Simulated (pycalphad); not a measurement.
Computed with pycalphad from the COST 507 light-alloy database (1999), at 1 atm. These are 1990s assessments: newer ones move some temperatures and phases. Amounts are mole fractions of atoms.

Problem. Give the equilibrium state of Ti-14.9Fe (at.%) at 677 °C.

Solution. 
```
T = 950.00 K, P = 101325 Pa, N = 1 mol of atoms
G = -48362 J/mol, H = 18540 J/mol, S = 70.42 J/(mol K)  (SER reference)
chemical potentials (J/mol): Ti -42449, Fe -82131
phase             fraction      x(Ti)      x(Fe)
BCC_A2              0.9823     0.8573     0.1427
FETI                0.0177     0.5000     0.5000
```

Problem. Give the equilibrium state of Ti-14.9Fe (at.%) at 1202 °C.

Solution. BCC_A2, fraction 0.941, with 14.4 Fe at.%; LIQUID, fraction 0.059, with 22.2 Fe at.%.

Database names, with the compositions (at.%) that they take in these runs: FETI: Ti 50 Fe 50. BCC_A2 is bcc.
